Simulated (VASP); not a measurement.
# A VASP study of SiNi (r2SCAN): structure first, properties next, part 2 of 2

How well does r2SCAN reproduce what experiment finds for SiNi? The cell is relaxed first, and properties follow on it. The start is a cell from a database of measured crystal structures.

VASP 6.6.1; r2SCAN, spin-polarised from a ferromagnetic start; plane waves and PAW (Si, Ni).

So far. Step 5 (Band structure (r2SCAN)): There is no gap at this level. Step 5 (Band structure (r2SCAN)): Of the bands kept, 4 cross the Fermi level on this path. The relaxed cell has a, b, c = 5.096, 3.340, 5.583 Å (conventional setting).

## (6) Density of states (r2SCAN) (continued)

The density of states has structure finer than the step of the table below, so its rows give means over 0.5 eV, whole bins alone (the curve runs from -12.0 to 2.98 eV). Peaks (eV: height): total -3.88: 16.8, -3.31: 17.2, -3.10: 16.8, -2.24: 18.9; Ni d -3.31: 13.5, -3.10: 13.4, -2.53: 14.7, -2.24: 17.0; Si p -4.31: 1.10, -3.96: 1.01, -3.67: 0.968, -3.38: 0.818; Ni p -3.88: 0.65, -3.67: 0.595, -3.38: 0.777, -1.45: 0.680; Ni s -8.82: 0.323, -6.53: 0.519, -5.67: 0.342, -4.39: 0.340.

States under -12.0 eV and over 3.0 eV are left out; both spin channels agree and are summed. The density of states by energy, zero at the Fermi level; means over each step; values in states/eV/cell:

```
energy (eV)   total     Ni d     Si p     Ni p    Ni s    Si s
      -11.5    1.24   0.0248   0.0431   0.0888   0.171   0.390
      -11.0    1.16   0.0353   0.0470   0.0919   0.135   0.363
      -10.5    1.08   0.0461   0.0484   0.0940   0.105   0.341
      -10.0    1.45   0.0738   0.0708    0.126   0.160   0.431
       -9.5    1.20   0.0712   0.0633    0.102   0.158   0.333
       -9.0    2.23    0.224    0.104    0.183   0.247   0.654
       -8.5    2.82    0.374    0.109    0.243   0.228   0.886
       -8.0    1.94    0.322   0.0571    0.190  0.0880   0.650
       -7.5  0.0427  0.00871  0.00102  0.00393  9.8e-4  0.0148
       -7.0    1.12    0.216    0.189   0.0765   0.155  0.0493
       -6.5    3.49    0.826    0.571    0.228   0.408   0.159
       -6.0    3.09    0.920    0.480    0.200   0.290   0.140
       -5.5    3.82     1.46    0.551    0.214   0.307   0.130
       -5.0    3.52     1.62    0.454    0.193   0.215  0.0912
       -4.5    7.33     4.22    0.788    0.363   0.271  0.0804
       -4.0    11.3     8.05    0.774    0.417   0.163  0.0536
       -3.5    14.2     11.0    0.699    0.551  0.0913  0.0521
       -3.0    14.0     11.3    0.516    0.478  0.0778  0.0355
       -2.5    13.3     11.6    0.263    0.272  0.0872  0.0280
       -2.0    10.4     8.82    0.269    0.358  0.0911  0.0553
       -1.5    5.62     3.56    0.438    0.561  0.0742  0.0799
       -1.0    2.26     1.41    0.195    0.204  0.0481  0.0406
       -0.5    2.02     1.24    0.187    0.159  0.0442  0.0581
        0.0    1.97     1.07    0.224    0.174  0.0410  0.0744
        0.5    2.93     1.42    0.381    0.269  0.0765   0.136
        1.0    2.63     1.15    0.372    0.242  0.0848   0.140
        1.5    2.60     1.04    0.396    0.219   0.115   0.169
        2.0    3.23     1.20    0.527    0.260   0.135   0.233
        2.5    2.61    0.898    0.452    0.197   0.136   0.170
```

The finer mesh and the other smearing move the Fermi level by +0.07 eV from the 5×7×4 run, one measure of the sampling error in the zero of the bands above. Of the states within 0.3 eV of the Fermi level, the largest shares in the PAW spheres are Ni d 54 %, Si p 11 % and Ni p 9 %. The rest lies in smaller channels or between the spheres.

## (7) Field gradients at the nuclei (r2SCAN)

Field gradients probe how far the charge around each nucleus departs from cubic symmetry; LASPH keeps the non-spherical terms inside the spheres.

INCAR

```
SYSTEM = SiNi
PREC = Accurate
ENCUT = 400
EDIFF = 1E-07
NELM = 100
ISMEAR = 0
SIGMA = 0.05
LREAL = .FALSE.
ALGO = Normal
METAGGA = R2SCAN
LASPH = .TRUE.
NBANDS = 43
ISPIN = 2
MAGMOM = 0 0 0 0 1 1 1 1
LMAXMIX = 4
LORBIT = 11
LWAVE = .FALSE.
LCHARG = .FALSE.
KPAR = 4
LEFG = .TRUE.
```

POSCAR

```
SiNi
1.0
    5.0958065375      0.0000000000      0.0000000000
    0.0000000000      3.3403347885      0.0000000000
    0.0000000000      0.0000000000      5.5828868782
Si Ni
4 4
Direct
    0.3210913218      0.7500000000      0.0830376570
    0.1789086782      0.2500000000      0.5830376570
    0.8210913218      0.7500000000      0.4169623430
    0.6789086782      0.2500000000      0.9169623430
    0.0077000757      0.2500000000      0.1892596210
    0.4922999243      0.7500000000      0.6892596210
    0.5077000757      0.2500000000      0.3107403790
    0.9922999243      0.7500000000      0.8107403790
```

KPOINTS

```
Automatic mesh
0
Gamma
5 7 4
0 0 0
```

PAW data sets: Si and Ni (PBE family, release 64).

Launch:

```console
mpirun -np 4 vasp_std
```

The job ended after 2.5 min (4 MPI ranks of Intel Xeon Platinum 8559C (Emerald Rapids), shared host; peak memory 1.1 GiB; 9.4 min of CPU time).

Numbers from this step:

| Item | Value |
| --- | --- |
| SCF cycles | 19 |
| bands | 43 |
| irreducible k-points | 36 |
| free energy (TOTEN) | -86.7132 eV |
| Fermi energy | 10.59 eV |
| pressure | -0.03420 GPa |

Electric field gradients, by row:

```
atom  Vxx (V/Å²)  Vyy (V/Å²)  Vzz (V/Å²)  asymmetry
 Si1      -19.63      -1.053       20.68      0.898
 Si2      -19.63      -1.053       20.68      0.898
 Si3      -19.63      -1.053       20.68      0.898
 Si4      -19.63      -1.053       20.68      0.898
 Ni5       7.729       6.392      -14.12      0.095
 Ni6       7.729       6.392      -14.12      0.095
 Ni7       7.729       6.392      -14.12      0.095
 Ni8       7.729       6.392      -14.12      0.095
```

The largest gradient, 20.68 V/Å², sits on Si1 and like sites; the stable nuclei of Si have no quadrupole moment in their ground state, so NMR and NQR don't see it.

## (8) What came out

```json
{
 "relaxed volume": "11.88 Å³/atom",
 "relaxed conventional cell a, b, c": "5.096, 3.340, 5.583 Å",
 "space group after relaxing, within 0.02 Å": "Pnma (No. 62)",
 "moment of the cell (7×10×6 mesh)": "0 μB",
 "band gap": "none, a metal",
 "DOS at the Fermi level": "1.87 states/eV/cell",
 "largest field gradient Vzz": "20.68 V/Å² on Si1"
}
```

What this shows: With r2SCAN, SiNi relaxes to 11.88 Å³/atom in space group Pnma, comes out as a metal and loses the moments it was started with. Against the listed cell the volume lies -1.8 % (a -1.5 %, b +0.2 %, c -0.5 %). Band structure (r2SCAN): Of the bands kept, 4 cross the Fermi level on this path. The k-sampling is coarse for a metal, so the Fermi level, moments, pressures and the shape of the cell carry errors. Only the typed magnetic starts were tried, so the magnetic ground state may differ and with it the other results. No search among competing phases was made, and a listed structure need not be the one stable at ambient conditions. All values are for a static lattice at zero temperature.

Calculation against experiment:

```
              quantity                         measured          r2SCAN
lattice constant a (Å)                            5.186  5.096 (-1.7 %)
lattice constant b (Å)                            3.331  3.340 (+0.3 %)
lattice constant c (Å)  not in our table of this source           5.583
```

Measured values from arxiv:1602.05840 (2016).

Verdict: The lattice constant a is off by -1.7 %. The lattice constant b is off by +0.3 %. The magnetic state of these runs (no moments) need not be that of the sample, so the match is not graded. For lattice constants the calculation has a static lattice, without zero-point motion or thermal expansion.

[Lines on the potential files, build, host, timing and source positions are cut from VASP's logs without a mark.]

[Logs are printed without paths, hosts, clocks, repeated set-up lines and the standing remarks that a program may print on its own settings, such as how far it seeks lower states.]

[Hosts, paths, dates, database ids (printed as entryN), source tags and the programs' standing remarks are cut or masked in the printed files.]

[A measured line is paired with the nearest computed mode of its activity, which favours agreement.]

[In band tables of VASP the shares of atoms and orbitals are scaled to a sum of 1 inside the atoms' spheres.]
